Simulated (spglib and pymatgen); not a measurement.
Ho5Bi3: a form to analyse

Space group Pnma (No. 62); a = 11.977 Å, b = 9.399 Å, c = 8.234 Å, α = 90.00°, β = 90.00°, γ = 90.00°

```json
[
 {"atom": "Ho", "site": "8d", "symmetry": "1", "x": "0.4351", "y": "0.0632", "z": "0.3110"},
 {"atom": "Ho", "site": "4c", "symmetry": ".m.", "x": "0.2265", "y": "0.7500", "z": "0.1710"},
 {"atom": "Ho", "site": "4c", "symmetry": ".m.", "x": "0.0050", "y": "0.7500", "z": "0.4789"},
 {"atom": "Ho", "site": "4c", "symmetry": ".m.", "x": "0.2090", "y": "0.2500", "z": "0.1600"},
 {"atom": "Bi", "site": "4c", "symmetry": ".m.", "x": "0.0280", "y": "0.2500", "z": "0.8991"},
 {"atom": "Bi", "site": "8d", "symmetry": "1", "x": "0.1752", "y": "0.0078", "z": "0.4379"}
]
```

Primitive lattice vectors (Å):
```
11.9769   0.0000   0.0000
 0.0000   9.3987   0.0000
 0.0000   0.0000   8.2338
```

Problem. Give the reciprocal lattice vectors (with 2π) and the volume of the Brillouin zone.

Solution. rows in 1/Å:
```
0.5246  0.0000  0.0000
0.0000  0.6685  0.0000
0.0000  0.0000  0.7631
```

Zone volume 0.2676 Å⁻³.

Problem. How many irreducible k-points remain of a Γ-centred 4×4×4 mesh, with time reversal?

Solution. 27 of 64.

Coordinates from mp-1196496 of the Materials Project (computed, not measured). (spglib and pymatgen; tolerance 0.01 Å.)
